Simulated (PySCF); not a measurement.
Gas-phase reaction: AlClF₂ + Al + Cl ⇌ 2 AlClF

Computed with PySCF and rigid-rotor harmonic-oscillator thermochemistry at 1 bar. Table values come from the NASA 1993 polynomials. After a fit of one offset per element over all species, the range-separated, M06-2X, PBE0/def2-QZVP and CCSD(T)/def2-TZVPP enthalpies, where run, lie to one side of the table for AlClF (+54 kJ/mol): a fault of the table's entry, another state or a shared error of the levels is possible; this was not checked at source. † marks an energy on the PBE0/def2-TZVP geometry and frequencies; other levels use their own. MP2 and CCSD(T) freeze the core. Open shells (unrestricted): Al (multiplicity 2), Cl (multiplicity 2), AlClF (multiplicity 2); the rest are closed-shell singlets. Spin-orbit splitting is ignored; it lowers the true energy and changes the entropy of Al, Cl. B3LYP is the form with VWN-RPA correlation. For this reaction the table lies outside the span of B3LYP, CCSD(T), M06-2X, MP2, PBE0, r2SCAN, ωB97M-V, ωB97X-V in their largest bases here; which side is off was not settled. MP2 isn't extrapolated to the basis-set limit. CCSD(T) isn't extrapolated to the basis-set limit. The table's entry may be an old estimate for AlClF₂, AlClF (not checked at source).

```
level              ΔH°(298 K), kJ
-----------------  --------------
table                      -430.9
B3LYP/def2-TZVP†           -308.7
BLYP/def2-TZVP†               ___
CCSD(T)/def2-SVP†             ___
MP2/def2-SVP†              -298.1
MP2/def2-TZVPP†            -332.1
PBE/def2-TZVP†                ___
PBE0/def2-SVP†                ___
PBE0/def2-TZVP             -330.3
LDA/def2-TZVP†             -384.3
```

Problem. What belongs in the gaps?

Solution. 
- BLYP/def2-TZVP†, ΔH°(298 K), kJ: -310.6
- CCSD(T)/def2-SVP†, ΔH°(298 K), kJ: -266.1
- PBE/def2-TZVP†, ΔH°(298 K), kJ: -340.9
- PBE0/def2-SVP†, ΔH°(298 K), kJ: -320.1
